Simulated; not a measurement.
# Y2NO2 MXene monolayer in a perpendicular field, part 2 of 2

What dipole does a perpendicular field induce in the Y2NO2 MXene monolayer? A positive field points along +c.

Plane-wave DFT, PBE-D3(BJ), built-in PAW (set soft_1); PAW set soft_1.

So far. Step 2 (Relaxation): The lattice constant a goes from 3.406 to 3.532 Å.

### 3. Atoms held, field 0

A sawtooth potential applies the field, turning back in the middle of the vacuum. With the dipole correction the typed value is the field outside the slab. The induced dipole is small, so the SCF threshold is tight.

The cell differs from the one that the last finished run ended in (c 41.633 → 22.577 Å).

File input.yaml:

```yaml
crystal:
  lattice:
    - [3.5316972838, 0.0, 0.0]
    - [-1.7658486419, 3.0585395663, 0.0]
    - [0.0, 0.0, 22.5767669928]
  atoms:
    - { symbol: O, position: [0.3333333333, 0.6666666667, 0.398639894], spin: 0.11 }
    - { symbol: "Y", position: [0.6666666667, 0.3333333333, 0.4323200947] }
    - { symbol: "N", position: [0.0, 0.0, 0.5], spin: 0.68 }
    - { symbol: "Y", position: [0.3333333333, 0.6666666667, 0.5676799053] }
    - { symbol: O, position: [0.6666666667, 0.3333333333, 0.601360106], spin: 0.11 }
magnetization:
  spin_polarized: true
kpoints:
  mp_grid: { grid: [18, 18, 1] }
  band_path:
    path: [[0, 0, 0], [0.5, 0, 0], [0.33333333, 0.33333333, 0], [0, 0, 0]]
    npoints: 16
hamiltonian:
  xc: pbe
  dispersion: d3bj
  pseudopotentials: { kind: paw, paw: { folder: soft_1 } }
scf:
  occupations: { method: fermi_dirac, width: 0.02585 }
  convergence: { dr2_threshold: 1.0e-10 }
efield:
  axis: 3
  dipole_correction: true
  ramp_position: 0.97
  ramp_width: 0.06
  amplitude: 0
output:
  dos: { projected: true, e_range: [-6, 5] }
  write_potential: true
  write_density: true
  volumetric_format: npy
  elf: true
```

Started as:

```bash
$ dft run input.yaml --threads 2 --pin off --max-ram 3072MiB --backend cpu --events-out ev --progress --plain --runs-dir out
```

Numbers of over 12 decimals in the logs are rounded to 6 here.

What it wrote:

```text
[...]
Crystal: 5 atoms, lattice volume = 243.871 Å³
Basis set: ecut = 420 eV, 4701 PW (Γ)
Bands: 25, of which v1, the nominal top of the filled ones, is band 20 counted from 1 (19 counted from 0)
Symmetry: 6 space group operations
k-points: 37 of 324 (time reversal used)
[...]
Starting moments: Σ|m| = 0.9 μB on 3 of 5 sites
[...]
SCF iter   1: F=—  HF=-9213.977266 eV  |F-HF|=—  |Δ(HF+E_count)|=         —  Δρ=3.01e-2 (↑3.01e-2 ↓2.83e-2)  dr2=1.05e1  dr2_m=2.52e-2  M=0.815 μB ∫|m|=0.837 μB  β_m=1.00  ethr=3.10e-3  p=0.000 e·Å  D=2.43e-14 V/Å  ΔV_dip=-0.00 eV  dr2_dipole=2.69e-8  V_vac-E_F(+/−)=8.80/8.80 eV  ⟨swp⟩=7.6  Hψ=10213  notcnv=0
[...]
efield: sawtooth ramp at fractional position 0.9700 (set: `efield.ramp_position`, or a place that a band, a saddle search or an elastic batch's reference lends), width 0.0600; the density the first Hamiltonian is built on has a dipole p = 0.000 e·Å; the dipole correction subtracts the counter field D = 2.43e-14 V/Å, which shifts the + side's vacuum level by -0.00 eV against the − side's; the planar-averaged density in the ramp window peaks in size at 8.4e-7 e/Å³
[...]
SCF iter   2: F=—  HF=-9219.498324 eV  |F-HF|=—  |Δ(HF+E_count)|=    5.52e0  Δρ=1.38e-2 (↑1.30e-2 ↓1.38e-2)  dr2=2.73e0  dr2_m=5.23e-3  M=0.762 μB ∫|m|=0.806 μB  β_m=0.45  ethr=3.10e-3  p=-0.000 e·Å  D=-1.02e-5 V/Å  ΔV_dip=0.00 eV  dr2_dipole=1.19e-7  V_vac-E_F(+/−)=7.80/7.80 eV  ⟨swp⟩=3.0  Hψ=3781  notcnv=0  defer=74
density mixer auto → msr1: a metal under ldos (density of states about μ 1.32 of a free-electron gas's, 14 screened modes)
SCF iter   3: F=—  HF=-9223.643174 eV  |F-HF|=—  |Δ(HF+E_count)|=    4.14e0  Δρ=8.35e-3 (↑8.35e-3 ↓7.20e-3)  dr2=2.88e-1  dr2_m=4.66e-3  M=0.775 μB ∫|m|=0.834 μB  β_m=0.62  ethr=3.10e-3  p=0.000 e·Å  D=4.10e-6 V/Å  ΔV_dip=-0.00 eV  dr2_dipole=3.60e-9  V_vac-E_F(+/−)=6.75/6.75 eV  ⟨swp⟩=5.1  Hψ=4727  notcnv=0  defer=74
[...]
SCF iter  14: F=-9223.701495 eV  HF=-9223.701495 eV  |F-HF|=1.82e-12  |Δ(HF+E_count)|=  1.46e-10  Δρ=2.11e-8 (↑1.65e-8 ↓2.11e-8)  dr2=3.38e-12  dr2_m=7.40e-14  M=0.992 μB ∫|m|=1.054 μB  ethr=1.00e-12  p=-0.000 e·Å  D=-1.20e-8 V/Å  ΔV_dip=0.00 eV  dr2_dipole=2.57e-16  V_vac-E_F(+/−)=6.34/6.34 eV  ⟨swp⟩=11.1  Hψ=8196  notcnv=0
SCF 1 converged in 14 iterations: F = -9223.701495 eV  dr2 = 3.38e-12
[...]
NSCF: frozen V_eff on 49 k-points
efield: sawtooth ramp at fractional position 0.9700 (kept from the solve that this one continues, or follows in the run), width 0.0600; the density the first Hamiltonian is built on has a dipole p = -0.000 e·Å; the dipole correction subtracts the counter field D = -1.20e-8 V/Å, which shifts the + side's vacuum level by +0.00 eV against the − side's; the planar-averaged density in the ramp window peaks in size at 7.9e-7 e/Å³
SCF converged after 14 iterations
Magnetization: 0.9918 μB (19.9959 up, 19.0041 down)
Absolute magnetization: 1.0542 μB (∫|ρ↑−ρ↓|, with the PAW one-centre terms)
[...]
Per-site moments (μB) at R_I (Å): [(0.113046, 0.897680), (0.000856796, 0.897680), (0.686986, 1.051057), (0.000856795, 0.897680), (0.113046, 0.897680)]
Free energy (F): -9223.701495 eV
[...]
Internal energy: -9223.694236 eV  (E = F + TS)
E sigma→0 (E₀):  -9223.697865 eV
Entropy (-TS):   -0.007259 eV (-1.452 meV/atom)
Fermi energy:    -1.791002 eV
Dipole field:    D = 0.000000 V/Å  (p = 0.000000 e·Å, saw-weighted, corrected)
Work function:   Φ+ = 6.3446 eV   Φ− = 6.3446 eV
Levels:          The Fermi level and band energies are counted from a zero that moves with the ramp; work functions are not
[...]
--- Band table (eV; the first three rows and the last of 74) ---
  k-point 0 ↑: bands = [... 16 lower, -3.6408, -2.5274, -1.8137, -1.8137, 2.6628, 3.4548, 3.5391, 3.5391, ... 1 higher]
  k-point 1 ↑: bands = [... 16 lower, -3.6293, -2.4853, -1.9182, -1.8473, 2.7007, 3.4628, 3.5427, 3.6015, ... 1 higher]
  k-point 2 ↑: bands = [... 16 lower, -3.6007, -2.4006, -2.1708, -1.9390, 2.7373, 3.5289, 3.5795, 3.7229, ... 1 higher]
  k-point 36 ↓: bands = [... 16 lower, -3.2386, -2.3854, -2.1167, -2.1167, 3.0311, 3.9594, 3.9594, 4.0586, ... 1 higher]
```

It took 56 s on 2 threads of Arm Neoverse V1, shared host; peak memory 0.77 GiB; 1.8 min of CPU time.

This step gave:

```yaml
energy_at_zero_smearing: -9223.6979 eV
total_moment: 0.9918 μB
site_moments: 0.1130, 8.57e-4, 0.6870, 8.57e-4, 0.1130 μB
work_function_upper_face: 6.345 eV
dipole_along_the_normal: 1.01e-8 e·Å
```

Running mean over a fixed 2.7 Å (it still follows the layers) of the planar mean; the ramp of the sawtooth is left out. Electron's electrostatic potential energy less the Fermi level against z:

z (Å), electron's electrostatic potential energy less the Fermi level (eV) and a bar from the least value:
```
        3       6.34 ##############################
        4       6.34 ##############################
        5       6.34 ##############################
        6       6.33 ##############################
        7       6.04 #############################
        8       1.97 ####################
        9      -4.32 ######
       10      -6.75 
       11      -4.54 #####
       12      -5.77 ##
       13      -6.06 ##
       14      -1.95 ###########
       15       4.46 ##########################
       16       6.27 ##############################
       17       6.34 ##############################
       18       6.34 ##############################
       19       6.34 ##############################
```

The density of states has structure finer than the step of the table below, so its rows give means over 0.25 eV, whole bins alone (the curve runs from -6 to 1.99 eV). Peaks (eV: height): total -2.140: 9.43, -1.920: 15.5, -1.810: 17.1, -1.640: 13.1, -1.560: 11.0, -0.710: 22.7, -0.540: 8.50; up -3.130: 6.22, -1.860: 8.97, -1.810: 13.0, -0.870: 4.82, -0.710: 22.7; down -2.750: 5.88, -1.920: 6.79, -1.780: 5.71, -1.640: 10.3, -1.560: 7.54, -0.540: 6.32, -0.050: 6.43.

Density of states against energy, zero at the Fermi level; means over each step; values in states/eV a cell:

| energy (eV) | total | up | down |
| --- | --- | --- | --- |
| -3.50 | 0 | 0 | 0 |
| -3.25 | 0.867 | 0.867 | 0 |
| -3.00 | 2.64 | 2.19 | 0.440 |
| -2.75 | 3.73 | 1.49 | 2.25 |
| -2.50 | 5.36 | 3.15 | 2.21 |
| -2.25 | 6.78 | 3.25 | 3.54 |
| -2.00 | 9.84 | 6.31 | 3.53 |
| -1.75 | 10.7 | 4.90 | 5.75 |
| -1.50 | 6.43 | 2.04 | 4.39 |
| -1.25 | 2.80 | 0.953 | 1.84 |
| -1.00 | 2.17 | 2.08 | 0.0873 |
| -0.75 | 7.92 | 7.82 | 0.101 |
| -0.50 | 5.41 | 2.16 | 3.25 |
| -0.25 | 3.36 | 0.684 | 2.67 |
| 0.00 | 3.47 | 0.171 | 3.30 |
| 0.25 | 1.93 | 0 | 1.93 |
| 0.50 | 1.15 | 0 | 1.15 |
| 0.75 | 0.00307 | 0 | 0.00307 |
| 1.00 | 0 | 0 | 0 |

Projected DOS per atom over height of the atomic layer and energy from the Fermi level. Layers: O Y N Y O from below.

Ten even steps from '0' (0.00 states/eV) to '9' (3.55 states/eV), each cell a mean:
```
00000
00000
00000
00000
00200
00500
10501
30803
10101
61116
93339
62126
42224
11111
00000
00000
00000
00000
00000
00000
00000
00000
```
Columns: height of the atomic layer (Å) from 9 to 13.6 (not evenly spaced); rows upwards: energy from the Fermi level (eV) from -5.96 to 1.96.

Projected DOS per atom, spin up over height of the atomic layer and energy from the Fermi level. Layers: O Y N Y O from below.

Ten even steps from '_' (0.00 states/eV) to '@' (2.53 states/eV), each cell a mean:
```
__________
__________
__________
__________
__________
__________
____::____
==__@@__==
..__..__..
::______::
**::--::**
==......==
--......--
..__..__..
____..____
__________
__________
__________
__________
__________
__________
__________
```
Columns: height of the atomic layer (Å) from 9 to 13.6 (not evenly spaced); rows upwards: energy from the Fermi level (eV) from -5.96 to 1.96.

Projected DOS per atom, spin down over height of the atomic layer and energy from the Fermi level. Layers: O Y N Y O from below.

Ten even steps from '0' (0.00 states/eV) to '9' (1.94 states/eV), each cell a mean:
```
00000
00000
00000
00000
10501
10901
20602
10101
10001
71217
92229
52125
31113
10001
00000
00000
00000
00000
00000
00000
00000
00000
```
Columns: height of the atomic layer (Å) from 9 to 13.6 (not evenly spaced); rows upwards: energy from the Fermi level (eV) from -5.96 to 1.96.

Deep bands are left out, so band numbers here count from the lowest band kept and differ from the log's. Electronic bands along the path, in eV, zero at the Fermi level; # counts the bands kept:

| point | up #6 | up #7 | up #8 | up #9 | down #6 | down #7 | down #8 | down #9 |
| --- | --- | --- | --- | --- | --- | --- | --- | --- |
| Γ | -1.85 | -0.74 | -0.02 | -0.02 | -1.73 | 0.08 | 0.63 | 0.63 |
| halfway | -1.71 | -0.96 | -0.49 | -0.47 | -1.54 | -0.53 | 0.12 | 0.38 |
| M | -1.23 | -1.04 | -0.74 | -0.65 | -1.10 | -0.64 | -0.08 | -0.05 |
| halfway | -1.56 | -1.15 | -0.71 | -0.67 | -1.38 | -0.62 | -0.25 | -0.11 |
| K | -1.60 | -1.60 | -0.70 | -0.70 | -1.45 | -0.59 | -0.33 | -0.33 |
| halfway | -1.84 | -0.85 | -0.66 | -0.52 | -1.65 | -0.48 | -0.09 | 0.34 |
| Γ | -1.85 | -0.74 | -0.02 | -0.02 | -1.73 | 0.08 | 0.63 | 0.63 |

Spin density in the ca plane at fractional y = 0.333, with atoms of Y and O within 0.2 Å of it.

Ten even steps from '0' (0.00 e/Å³) to '9' (0.15 e/Å³), each cell a mean:
```
00000000000000000000000000000000000000000000
00000000000000000000000000000144100000000000
00000000000000000000000000000399200000000000
00000000000000000000000000000277200000000000
00000000000000000000000000000011000000000000
00000000000000000000000000000000000000000000
00000000000000000000000111100000000000000000
00000000000000000000000111100000000000000000
00000000000000000000000000000000000000000000
```
Columns run along c (16.0 Å, from fractional 0.11 to 0.82 of the cell), rows up along a (3.5 Å). Atoms in or near the plane, at fractional coordinates: Y at (0.43, 0.67), O at (0.60, 0.67).

ELF in the ca plane at fractional y = 0.333, with atoms of Y and O within 0.2 Å of it. It is the smooth field of the valence electrons, not physical close to the nuclei.

Ten even steps from '0' (0.00) to '9' (0.86), each cell a mean:
```
00000000000000001125762133101367753100000000
00000000000000000279998201015899975210000000
00000000000000000598589300037955985210000000
00000000000000000499799300027977985210000000
00000000000000000148995112103689874200000000
00000000000000012212321254101134532000000000
00000000000000135653102576213310000000000000
00000000000000135775212686224410000000000000
00000000000000124432101465211111211000000000
```
Columns run along c (16.0 Å, from fractional 0.11 to 0.82 of the cell), rows up along a (3.5 Å). Atoms in or near the plane, at fractional coordinates: Y at (0.43, 0.67), O at (0.60, 0.67).

Valence density in the ca plane at fractional y = 0.333, with atoms of Y and O within 0.2 Å of it. It is the smooth field of the valence electrons, not physical close to the nuclei.

Ten steps, logarithmic in the rise over the least value, from '0' (0.0 e/Å³) to '9' (6.9 e/Å³), each cell a mean:
```
00000000000000001235553222222444310000000000
00000000000000001257876311123678631000000000
00000000000000001378887411124799741000000000
00000000000000001368886311124799731000000000
00000000000000001246764221123566421000000000
00000000000000001233432222223333210000000000
00000000000000001233222333333332100000000000
00000000000000002333222333334431000000000000
00000000000000001233322233223332100000000000
```
Columns run along c (16.0 Å, from fractional 0.11 to 0.82 of the cell), rows up along a (3.5 Å). Atoms in or near the plane, at fractional coordinates: Y at (0.43, 0.67), O at (0.60, 0.67).

The work function of the upper face is 6.34 eV.

### 4. Atoms held, field 0.1 V/Å

Edit input.yaml of step 3 so:

```diff
@@ -28,7 +28,6 @@
   dipole_correction: true
-  ramp_position: 0.97
-  ramp_width: 0.06
-  amplitude: 0
+  ramp_position: 0.9486
+  ramp_width: 0.1028
+  amplitude: 0.1
 output:
-  dos: { projected: true, e_range: [-6, 5] }
   write_potential: true
@@ -36,2 +35 @@
   volumetric_format: npy
-  elf: true
```

What it wrote:

```text
[...]
Crystal: 5 atoms, lattice volume = 243.871 Å³
Basis set: ecut = 420 eV, 4701 PW (Γ)
Bands: 25, of which v1, the nominal top of the filled ones, is band 20 counted from 1 (19 counted from 0)
Symmetry: 6 space group operations
k-points: 37 of 324 (time reversal used)
[...]
Starting moments: Σ|m| = 0.9 μB on 3 of 5 sites
[...]
k-point 1 ↑: bands = [... 16 lower, -3.6295, -2.4852, -1.9184, -1.8475, 2.6957, 3.3962, 3.5435, 3.6010, ... 1 higher]
  k-point 2 ↑: bands = [... 16 lower, -3.6006, -2.4006, -2.1710, -1.9392, 2.7346, 3.4616, 3.5842, 3.7645, ... 1 higher]
  k-point 36 ↓: bands = [... 16 lower, -3.2329, -2.3857, -2.1272, -2.1063, 3.0303, 3.9335, 3.9841, 4.0586, ... 1 higher]
[key lines of the parts left out:]
SCF converged after 14 iterations
Magnetization: 0.9918 μB (19.9959 up, 19.0041 down)
Free energy (F): -9223.703168 eV
Fermi energy:    -1.791195 eV
Dipole field:    D = 0.024822 V/Å  (p = 0.033452 e·Å, saw-weighted, corrected)
```

Elapsed: 53 s, on 2 threads; peak memory 0.77 GiB; 1.8 min of CPU time.

The dipole is 0.0335 e·Å.

### 5. Atoms held, field -0.1 V/Å

Edit input.yaml of step 4 so:

```diff
@@ -30,3 +30,3 @@
   ramp_width: 0.1028
-  amplitude: 0.1
+  amplitude: -0.1
 output:
```

What it wrote:

```text
[...]
Crystal: 5 atoms, lattice volume = 243.871 Å³
Basis set: ecut = 420 eV, 4701 PW (Γ)
Bands: 25, of which v1, the nominal top of the filled ones, is band 20 counted from 1 (19 counted from 0)
Symmetry: 6 space group operations
k-points: 37 of 324 (time reversal used)
[...]
Starting moments: Σ|m| = 0.9 μB on 3 of 5 sites
[...]
k-point 1 ↑: bands = [... 16 lower, -3.6295, -2.4852, -1.9184, -1.8475, 2.6957, 3.3962, 3.5435, 3.6010, ... 1 higher]
  k-point 2 ↑: bands = [... 16 lower, -3.6006, -2.4006, -2.1710, -1.9392, 2.7346, 3.4616, 3.5842, 3.7645, ... 1 higher]
  k-point 36 ↓: bands = [... 16 lower, -3.2329, -2.3857, -2.1272, -2.1063, 3.0303, 3.9335, 3.9841, 4.0586, ... 1 higher]
[key lines of the parts left out:]
SCF converged after 14 iterations
Magnetization: 0.9918 μB (19.9959 up, 19.0041 down)
Free energy (F): -9223.703168 eV
Fermi energy:    -1.791195 eV
Dipole field:    D = -0.024822 V/Å  (p = -0.033452 e·Å, saw-weighted, corrected)
```

The job ended after 54 s (2 threads; peak memory 0.77 GiB).

The dipole is -0.0335 e·Å.

### 6. Response, atoms held

This step: plane-wave DFT, PBE-D3(BJ), built-in PAW (set soft_1); response to a field along the normal, atoms held; PAW set soft_1.

The dipoles give the slope, and the difference of two potentials shows where the field is screened.

Numbers from this step:

```
equivalent conductor thickness p/(ε₀AE) : 5.604 Å
distance between the outer atoms        : 4.577 Å
```

Dipole of the cell against applied field:

| applied field (V/Å) | dipole of the cell (e·Å) |
| --- | --- |
| -0.1000 | -0.0335 |
| 0.0000 | 0 |
| 0.1000 | 0.0335 |

The total moment stays at 0.992 μB for applied field from -0.1 to 0.1 V/Å.

Local field over the applied field, running mean. From the potentials at -0.1 and 0.1 V/Å; running mean over 2.5 Å. Table of local field over applied field by z:

| z (Å) | local field over applied field |
| --- | --- |
| 4.09 | 1.000 |
| 4.52 | 1.000 |
| 4.94 | 0.999 |
| 5.22 | 0.998 |
| 5.64 | 0.994 |
| 6.07 | 0.983 |
| 6.49 | 0.960 |
| 6.77 | 0.930 |
| 7.20 | 0.853 |
| 7.62 | 0.739 |
| 8.04 | 0.600 |
| 8.33 | 0.500 |
| 8.75 | 0.358 |
| 9.17 | 0.244 |
| 9.60 | 0.166 |
| 9.88 | 0.132 |
| 10.30 | 0.103 |
| 10.72 | 0.105 |
| 11.15 | 0.118 |
| 11.43 | 0.118 |
| 11.85 | 0.105 |
| 12.28 | 0.103 |
| 12.70 | 0.132 |
| 12.98 | 0.166 |
| 13.40 | 0.244 |
| 13.83 | 0.358 |
| 14.25 | 0.500 |
| 14.53 | 0.600 |
| 14.96 | 0.739 |
| 15.38 | 0.853 |
| 15.80 | 0.930 |
| 16.09 | 0.960 |
| 16.51 | 0.983 |
| 16.93 | 0.994 |
| 17.36 | 0.998 |
| 17.64 | 0.999 |
| 18.06 | 1.000 |
| 18.48 | 1.000 |

Electrons, planar mean, per unit field. Table of induced electron density by z:

| z (Å) | induced electron density (e/Å³ per V/Å) |
| --- | --- |
| 4.5 | 1.5e-6 |
| 5.0 | 5.3e-6 |
| 5.5 | 1.8e-5 |
| 6.0 | 6.2e-5 |
| 6.5 | 1.9e-4 |
| 7.0 | 5.5e-4 |
| 7.5 | 0.00141 |
| 8.0 | 0.00288 |
| 8.5 | 0.00297 |
| 9.0 | 0.00205 |
| 9.5 | 2.9e-4 |
| 10.0 | -8.7e-4 |
| 10.5 | 1.5e-4 |
| 11.0 | 6.2e-4 |
| 11.5 | -4.8e-4 |
| 12.0 | -3.8e-4 |
| 12.5 | 8.3e-4 |
| 13.0 | 9.5e-5 |
| 13.5 | -0.00211 |
| 14.0 | -0.00261 |
| 14.5 | -0.00308 |
| 15.0 | -0.00160 |
| 15.5 | -6.4e-4 |
| 16.0 | -2.3e-4 |
| 16.5 | -7.3e-5 |
| 17.0 | -2.2e-5 |
| 17.5 | -6.4e-6 |
| 18.0 | -1.8e-6 |

By hand: between -0.1 and 0.1 V/Å the dipole changes by 0.06690 e·Å, a slope of 0.3345 e·Å²/V. A perfect conductor of thickness t has p = ε₀AEt, so t = 180.95 × 0.3345 / 10.802 = 5.60 Å (e/ε₀ = 180.95 V·Å, A in Å²).

The induced dipole is that of a conductor 5.60 Å thick.

### 7. Outcome

| Property | Result |
| --- | --- |
| gap without field | none |
| work function, upper face | 6.34 eV |
| equivalent conductor thickness, atoms held | 5.60 Å |

The induced dipole equals that of a perfect conductor 5.60 Å thick, while the outer atoms lie 4.58 Å apart. There is no gap over 0.03 eV, with or without the field. For an open d or f shell that can be the fault of a semilocal functional without a Hubbard term. The magnetic order is the one reached from the typed start; other orders were not compared. Spin-orbit coupling is left out. The MXene's terminations sit over the metal atoms of its far layer; the site over carbon or nitrogen, which some compounds prefer, was not run.

[Logs are printed without paths, hosts, clocks, repeated set-up lines and the standing remarks that a program may print on its own settings, such as how far it seeks lower states.]

[Hosts, paths, dates, database ids (printed as entryN), source tags and the programs' standing remarks are cut or masked in the printed files.]

[Maps of the electrostatic potential energy from the program leave out the sawtooth potential of an applied field or a dipole correction, so their vacuum need not be flat; planar profiles and work functions include it.]

[The density of states shown here was stored with 400 of the rows of the run's finer table, so its peaks can read low, often by over a quarter, or be missed, and its means over a window can be off by a tenth or more.]
